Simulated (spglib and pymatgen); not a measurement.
Given:

```
Pb2BrOF
1.0
    2.95516    -6.59373     0.00000
    2.95516     6.59373     0.00000
    0.00000     0.00000     5.93846
Pb Br O F
4 2 2 2
Direct
  0.40145   0.59855   0.21910
  0.59855   0.40145   0.78090
  0.09855   0.90145   0.21910
  0.90145   0.09855   0.78090
  0.75000   0.25000   0.22906
  0.25000   0.75000   0.77094
  0.25000   0.25000   0.00000
  0.75000   0.75000   0.00000
  0.25000   0.25000   0.50000
  0.75000   0.75000   0.50000
```

Task: Reduce this cell to its standard setting and name the space group.

Result: Orthorhombic, point group mmm, Pearson symbol oS20; the primitive cell holds 10 atoms. Sites, in one of the equivalent choices of origin:

Space group Cmme (No. 67); a = 5.9103 Å, b = 13.1875 Å, c = 5.9385 Å, α = 90.00°, β = 90.00°, γ = 90.00°

```json
[
 {"atom": "Pb", "site": "8m", "symmetry": "m..", "x": "0.0000", "y": "0.5986", "z": "0.2191"},
 {"atom": "Br", "site": "4g", "symmetry": "mm2", "x": "0.0000", "y": "0.2500", "z": "0.2291"},
 {"atom": "O", "site": "4a", "symmetry": "222", "x": "0.2500", "y": "0.0000", "z": "0.0000"},
 {"atom": "F", "site": "4b", "symmetry": "222", "x": "0.2500", "y": "0.5000", "z": "0.5000"}
]
```

Structure: Materials Project mp-1206495, relaxed with DFT. Analysis: spglib and pymatgen, 0.01 Å.
